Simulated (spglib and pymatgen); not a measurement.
Film: Sr(PRh)2, I4/mmm (No. 139), a = b = 3.9229 Å, c = 11.9952 Å, α = β = γ = 90.00°.

Substrate: Pt, Fm-3m (No. 225), a = b = c = 3.9432 Å, α = β = γ = 90.00°; face (001).

Q: Find a small coincidence cell for low-index faces of Sr(PRh)2 on Pt (001), and its misfit.

A: This is not unique; one that fits is lattice matching after Zur and McGill, cells up to 250 Å², about 3 % in length and 1 % in angle, strain as put on the film; geometry alone, chemistry at the interface ignored.

| film face | film meshes | substrate meshes | area (Å²) | side 1 (Å) | side 2 (Å) | angle (°) | strain 1 (%) | strain 2 (%) |
|---|---|---|---|---|---|---|---|---|
| (001) | 1 | 2 | 15.5 | 3.94 | 3.94 | 90.0 | +0.5 | +0.5 |
| (100) | 1 | 6 | 46.6 | 3.94 | 11.83 | 90.0 | +0.5 | -1.4 |
| (110) | 5 | 21 | 163.3 | 11.83 | 15.02 | 66.8 | -1.4 | -0.6 |
| (101) | 7 | 23 | 178.8 | 3.94 | 45.39 | 87.5 | +0.5 | +2.7 |

Pt: Coordinates from mp-126 of the Materials Project (computed, not measured).

Coordinates from mp-8581 of the Materials Project (computed, not measured). (spglib and pymatgen; tolerance 0.01 Å.)
